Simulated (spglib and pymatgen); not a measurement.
Simulated powder pattern, Cu Kα1, λ = 1.54056 Å (kinematic, ideal powder, no thermal factors, no anomalous dispersion; the 14 strongest lines at most, above 1 %, up to 2θ = 90°):

```csv
2θ (°),I/Imax (%)
3.11,100
6.22,11
12.46,11
15.60,2.9
32.44,2.3
33.07,1.3
34.88,1.5
37.73,3.3
39.49,4.7
45.84,1.0
48.26,3.5
57.87,1.5
59.45,1.1
```

**Question.** Pick the candidate that matches the pattern.
A. Te2Mo, P-3m1 (No. 164), a = b = 3.5614 Å, c = 38.9903 Å, α = β = 90.00°, γ = 120.00°
B. MoS2, P-6m2 (No. 187), a = b = 3.1840 Å, c = 28.3873 Å, α = β = 90.00°, γ = 120.00°
C. Te2Mo, P-3m1 (No. 164), a = b = 3.5604 Å, c = 24.8113 Å, α = β = 90.00°, γ = 120.00°
D. WS2, P-3m1 (No. 164), a = b = 3.1832 Å, c = 23.6688 Å, α = β = 90.00°, γ = 120.00°

**Answer.** B, MoS2, P-6m2 (No. 187), a = b = 3.1840 Å, c = 28.3873 Å, α = β = 90.00°, γ = 120.00°

Other candidates: Te2Mo, DFT-relaxed, Materials Project mp-1030319; WS2, DFT-relaxed, Materials Project mp-1023925; Te2Mo, DFT-relaxed, Materials Project mp-1023938.

Structure: Materials Project mp-1025874, relaxed with DFT. Worked out with spglib and pymatgen to 0.01 Å.
